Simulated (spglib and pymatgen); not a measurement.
LiFeF$_{3}$: one structure

Consider the following.

```xyz
10
Lattice="4.5674 -2.6180 0.0000 4.5674 2.6180 0.0000 -2.9696 0.0000 4.7320" Properties=species:S:1:pos:R:3 pbc="T T T"
Li     2.3304    -1.2835     2.8331
Li     3.8152     1.2835     0.4671
Fe     3.8783     1.3093     4.6023
Fe     5.3631    -1.3093     2.2363
F      2.1994     0.4974     3.6315
F      3.6842    -0.4974     1.2655
F     -0.5936     0.5479     3.5773
F      0.8912    -0.5479     1.2113
F      5.3912     0.3622     3.6438
F      6.8760    -0.3622     1.2778
```

### Question
What is the symmetry of this crystal? Give space group, standard cell and sites.

### Answer
Monoclinic, point group m, Pearson symbol mS20; the primitive cell holds 10 atoms. Sites, in one of the equivalent choices of origin:

Space group Cc (No. 9); a = 9.135 Å, b = 5.236 Å, c = 5.587 Å, α = γ = 90.00°, β = 122.11°

```json
[
 {"atom": "Li", "site": "4a", "symmetry": "1", "x": "0.4497", "y": "0.2451", "z": "0.0987"},
 {"atom": "Fe", "site": "4a", "symmetry": "1", "x": "0.2407", "y": "0.2499", "z": "0.4726"},
 {"atom": "F", "site": "4a", "symmetry": "1", "x": "0.4903", "y": "0.0950", "z": "0.7674"},
 {"atom": "F", "site": "4a", "symmetry": "1", "x": "0.1808", "y": "0.1046", "z": "0.7560"},
 {"atom": "F", "site": "4a", "symmetry": "1", "x": "0.3405", "y": "0.4308", "z": "0.2700"}
]
```

The structure is the DFT-relaxed one (GGA, GGA+U or r2SCAN) of Materials Project entry mp-761166. (spglib and pymatgen; tolerance 0.01 Å.)
